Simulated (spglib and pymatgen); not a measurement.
## Ta$_{2}$Ni in I4/mcm

Space group I4/mcm (No. 140); a = b = 6.1962 Å, c = 4.8392 Å, α = β = γ = 90.00°

| atom | site | symmetry | x | y | z |
|---|---|---|---|---|---|
| Ta | 8h | m.2m | 0.1590 | 0.3410 | 0.0000 |
| Ni | 4a | 422 | 0.0000 | 0.0000 | 0.2500 |

In the conventional cell, repeated periodically, the Ta atom at (0.1590, 0.3410, 0.0000) of the first cell is replaced by Sc; no atom relaxes.

**Question.** Which space group has the crystal after this change?

**Answer.** Orthorhombic, point group mm2 (order 4, from 16), Pearson symbol oS24. Geometry alone; nothing is said of energy. Sites in one of the equivalent settings:

Space group Amm2 (No. 38); a = 4.8392 Å, b = c = 8.7627 Å, α = β = γ = 90.00°

```csv
atom,site,symmetry,x,y,z
Ta,4e,m..,0.5000,0.1590,0.5000
Ta,2a,mm2,0.0000,0.0000,0.3410
Sc,2a,mm2,0.0000,0.0000,0.6590
Ni,8f,1,0.2500,0.2500,0.2500
Ta,4d,m..,0.0000,0.1590,0.0000
Ta,2b,mm2,0.5000,0.5000,0.3410
Ta,2b,mm2,0.5000,0.5000,0.6590
```

Structure: Materials Project mp-1867, relaxed with DFT. (spglib and pymatgen; tolerance 0.01 Å.)
